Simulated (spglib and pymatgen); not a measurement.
Simulated powder pattern, Co Kα, λ = 1.79026 Å (kinematic, ideal powder, no thermal factors, no anomalous dispersion; the 14 strongest lines at most, above 1 %, up to 2θ = 90°):

```
2θ (°)  I/Imax (%)
------  ----------
28.04           40
40.00           35
40.65           39
41.07          100
41.20           35
42.24           88
42.99           36
47.51           16
49.46           59
49.92           78
65.88           19
67.58           20
80.17           19
84.88           17
```

Task: Which structure gives this pattern?
(A) Dy4Ga21Ni10, C2/m (No. 12), a = 20.9757 Å, b = 4.0807 Å, c = 15.5307 Å, α = γ = 90.00°, β = 125.03°
(B) Sm2Ga3Cu, Pmm2 (No. 25), a = 3.7810 Å, b = 4.3547 Å, c = 7.5501 Å, α = β = γ = 90.00°
(C) Dy2(GaNi)5, Pm (No. 6), a = 8.8574 Å, b = 4.0659 Å, c = 15.4291 Å, α = γ = 90.00°, β = 90.20°
(D) Dy2GaCu3, Cm (No. 8), a = 9.7917 Å, b = 4.2792 Å, c = 6.8872 Å, α = γ = 90.00°, β = 131.56°

Result: D, Dy2GaCu3, Cm (No. 8), a = 9.7917 Å, b = 4.2792 Å, c = 6.8872 Å, α = γ = 90.00°, β = 131.56°

Other candidates: Sm2Ga3Cu, DFT-relaxed, Materials Project mp-1219137; Dy2(GaNi)5, DFT-relaxed, Materials Project mp-1226188; Dy4Ga21Ni10, DFT-relaxed, Materials Project mp-1185142.

The structure is the DFT-relaxed one (GGA, GGA+U or r2SCAN) of Materials Project entry mp-1225427. Analysis: spglib and pymatgen, 0.01 Å.
